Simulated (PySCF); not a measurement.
Gas-phase reaction: 2 HCN + 3 C₄H₈ (trans-2-butene) ⇌ 2 CH₂NH + 4 C₃H₅ (allyl)

Energies from PySCF, thermal terms from the rigid-rotor harmonic-oscillator model, ideal gas at 1 bar. † marks an energy on the PBE0/def2-TZVP geometry and frequencies; other levels use their own. CCSD(T) freezes the core. 6-31G* has spherical d functions here. Open shells (unrestricted): C₃H₅ (allyl) (multiplicity 2); the rest are closed-shell singlets. B3LYP is the form with VWN-RPA correlation. CH₂NH: computed as isolated molecules; such fragments, hydroxides, amides, oligomers or adducts are transient or little studied in the gas. CCSD(T) isn't extrapolated to the basis-set limit. Warning, spin contamination: C₃H₅ (allyl) (CCSD(T)/def2-SVP†, HF/def2-TZVP†).

```csv
level,"ΔH°(298 K), kJ"
B3LYP/6-31G*,(withheld)
CCSD(T)/def2-SVP†,646
HF/def2-TZVP†,(withheld)
PBE/def2-SVP,572
PBE/def2-TZVP†,(withheld)
PBE0/def2-QZVP†,545
PBE0/def2-SVP†,564
PBE0/def2-TZVP,551
ωB97X-V/def2-TZVP†,(withheld)
```

Question: Complete the blanks.

Answer: 
- B3LYP/6-31G*, ΔH°(298 K), kJ: 571
- HF/def2-TZVP†, ΔH°(298 K), kJ: 337
- PBE/def2-TZVP†, ΔH°(298 K), kJ: 553
- ωB97X-V/def2-TZVP†, ΔH°(298 K), kJ: 608
